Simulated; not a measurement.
Worked example: self-consistent single point of Os (Im-3m, 1 atom in the cell) in the unnamed code.

Method: PBE (plane waves, PAW; the unnamed code).

```yaml
crystal:
  lattice:
    - [-1.52063, 1.52063, 1.52063]
    - [1.52063, -1.52063, 1.52063]
    - [1.52063, 1.52063, -1.52063]
  atoms:
    - { symbol: Os, position: [0.00000, 0.00000, 0.00000] }
```

Reference input (self-consistent single point, DFT, PBE, plane waves, default PAW files): kpoints.mp_grid.grid = 10 10 10; kpoints.mp_grid.shift = 0.5 0.5 0.5; hamiltonian.xc = pbe; hamiltonian.pseudopotentials = {kind: paw} (the program's default PAW files); scf.occupations.method = cold; scf.occupations.width = 0.05 eV. This run's input differs from it in these lines:

```diff
@@ -18,4 +18,4 @@
   occupations:
-    method: cold
-    width: 0.05
+    method: gaussian
+    width: 0.1
 output:
```

Output (repeated stretches shortened):

```
SCF iter   1: F=—  HF=-11383.616058 eV  |F-HF|=—  |Δ(HF+E_count)|=         —  Δρ=6.88e-3  dr2=3.03e-3  ethr=1.77e-3  ⟨swp⟩=5.0  Hψ=2643  notcnv=0
all-band conjugate gradients solve this SCF's bands
preconditioner: auto → none
SCF iter   2: F=—  HF=-11383.615287 eV  |F-HF|=—  |Δ(HF+E_count)|=   7.71e-4  Δρ=3.02e-3  dr2=2.36e-4  ethr=1.89e-5  ⟨swp⟩=2.3  Hψ=1124  notcnv=0
SCF iter   3: F=—  HF=-11383.615491 eV  |F-HF|=—  |Δ(HF+E_count)|=   2.04e-4  Δρ=1.10e-3  dr2=2.94e-5  ethr=1.48e-6  ⟨swp⟩=1.0  Hψ=523  notcnv=0
SCF iter   4: F=—  HF=-11383.615532 eV  |F-HF|=—  |Δ(HF+E_count)|=   4.16e-5  Δρ=4.85e-5  dr2=7.00e-8  ethr=1.84e-7  ⟨swp⟩=2.5  Hψ=697  notcnv=0
iter 5 did not close the SCF: its close was put off for the readings that it lacked (scf_convergence_deferred on its scf_iter line)
SCF iter   5: F=-11383.615532 eV  HF=-11383.615532 eV  |F-HF|=6.66e-10  |Δ(HF+E_count)|=   9.95e-8  Δρ=3.06e-6  dr2=1.06e-9  ethr=4.38e-10  ⟨swp⟩=2.8  Hψ=881  notcnv=0
SCF iter   6: F=-11383.615532 eV  HF=-11383.615532 eV  |F-HF|=1.82e-12  |Δ(HF+E_count)|=  3.15e-10  Δρ=2.60e-7  dr2=3.18e-12  ethr=6.60e-12  ⟨swp⟩=1.4  Hψ=1544  notcnv=0
SCF 1 converged in 6 iterations: F = -11383.615532 eV  dr2 = 3.18e-12
Free energy (F): -11383.615532 eV
Internal energy: -11383.606813 eV  (E = F + TS)
E sigma→0 (E₀):  -11383.611173 eV
Entropy (-TS):   -0.008719 eV (-8.719 meV/atom)
Fermi energy:    26.136682 eV
--- Forces (eV/Å), atoms counted from 1 ---
  atom   1  Os     0.00000000    -0.00000000     0.00000000
--- Stress (GPa, compression-positive) ---
       19.490035      -0.000000      -0.000000
       -0.000000      19.490035       0.000000
       -0.000000       0.000000      19.490035
  P = ⅓ Tr σ = 19.4900 GPa (194.900 kbar)
  The stress holds the Pulay correction. Without it, at fixed plane waves, as pw.x and ABINIT print it: P = 19.3973 GPa
```

The run converged in 6 iterations. Against the reference run the free energy drops by 5.6 meV/atom and the pressure hardly changes (19.46 to 19.49 GPa). The full log also holds: “iter 5 did not close the SCF: its close was put off for the readings that it lacked (scf_convergence_deferred on its scf_iter line)”.

The starting cell was generated: these elements placed on a structure prototype, without a prior relaxation; it need not be a known phase or ordering of this composition. Spin polarisation is off. With a pressure of about 19 GPa the cell is away from its equilibrium volume at this level. The unnamed code's pressure includes its estimate of the finite-basis (Pulay) stress.

Keys are those of the unnamed code.
